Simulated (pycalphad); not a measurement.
Source of the numbers: pycalphad with the COST 507 light-alloy database (1999); pressure 1 atm. These are 1990s assessments: newer ones move some temperatures and phases. Diffusion is slow at the low end, where real alloys seldom reach equilibrium.

Problem. How does the equilibrium phase assembly of Ta-1.42Ti (at.%) change on cooling from 3227 °C to 227 °C?

Solution. 
| T (°C) | phases above | phases below |
|---|---|---|
| 2994.9 | liquid | bcc + liquid |
| 2961.1 | bcc + liquid | bcc |
Changes were sought between steps of 75 K, so a narrower field can be missed.
